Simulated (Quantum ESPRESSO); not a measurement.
Quantum ESPRESSO run on AlB2 (P6/mmm, 3 atoms in the cell): self-consistent single point.

Method of the run: PBE, PseudoDojo standard norm-conserving (PBE) pseudopotentials (plane waves; Quantum ESPRESSO).

The change in words: lattice scaled by 0.98. Reference geometry:
```
CELL_PARAMETERS angstrom
      3.03197     0.00000     0.00000
     -1.51599     2.62577     0.00000
      0.00000     0.00000     3.28380
ATOMIC_POSITIONS crystal
  Al 0.00000 0.00000 0.00000
  B  0.33333 0.66667 0.50000
  B  0.66667 0.33333 0.50000
```

Reference input (self-consistent single point, DFT, PBE, plane waves, PseudoDojo standard norm-conserving (PBE) pseudopotentials): ecutwfc = 80 Ry; occupations = smearing; smearing = gaussian; degauss = 0.0099958 Ry; potentials = {Al: Al.upf, B: B.upf}; K_POINTS = automatic 16 16 13 0 0 0; conv_thr = 1e-09 Ry; mixing_beta = 0.5. This run's input differs from it in these lines:

```diff
@@ -10,4 +10,4 @@
  ibrav = 4
- celldm(1) = 5.72959992
- celldm(3) = 1.0830562259
+ celldm(1) = 5.61500778
+ celldm(3) = 1.0830562398
  nat = 3
```

Output (repeated stretches shortened):

```
     Self-consistent Calculation

     iteration #  1     ecut=    80.00 Ry     beta= 0.50

     total energy              =     -16.34938521 Ry
     estimated scf accuracy    <       0.30031791 Ry

     iteration #  2     ecut=    80.00 Ry     beta= 0.50

     total energy              =     -16.40489747 Ry
     estimated scf accuracy    <       0.00345935 Ry

     iteration #  3     ecut=    80.00 Ry     beta= 0.50
     c_bands:  1 eigenvalues not converged

     total energy              =     -16.40705190 Ry
     estimated scf accuracy    <       0.00077291 Ry

   [... 4 blocks of this kind left out ...]

     iteration #  8     ecut=    80.00 Ry     beta= 0.50

     total energy              =     -16.40714758 Ry
     estimated scf accuracy    <          9.0E-09 Ry

     iteration #  9     ecut=    80.00 Ry     beta= 0.50
     End of self-consistent calculation

     Number of k-points >= 100: set verbosity='high' to print the bands.

     the Fermi energy is    12.4400 ev

!    total energy              =     -16.40714758 Ry
     estimated scf accuracy    <          2.8E-10 Ry
     smearing contrib. (-TS)   =      -0.00027404 Ry
     internal energy E=F+TS    =     -16.40687354 Ry

     convergence has been achieved in   9 iterations

     Forces acting on atoms (cartesian axes, Ry/au):

     atom    1 type  1   force =     0.00000000    0.00000000   -0.00000000
   [... zero for the other atoms too ...]

     Total force =     0.000000     Total SCF correction =     0.000000

          total   stress  (Ry/bohr**3)                   (kbar)     P=       85.94
   0.00058663  -0.00000000   0.00000000           86.30       -0.00        0.00
  -0.00000000   0.00058663   0.00000000           -0.00       86.30        0.00
   0.00000000  -0.00000000   0.00057945            0.00       -0.00       85.24

   JOB DONE.
```

The run converged in 9 iterations. Against the reference run the free energy rises by 7.1 meV/atom and the pressure goes from -3.58 to 8.59 GPa.

The starting cell has typed, rounded lattice constants, without a prior relaxation at this level. Its lattice was rescaled by a random factor within 2.5 % of one. For this run, on top of that: lattice scaled by 0.98. With a pressure of about 9 GPa the cell is away from its equilibrium volume at this level.

Cost on one core of a shared machine: roughly 50 s.
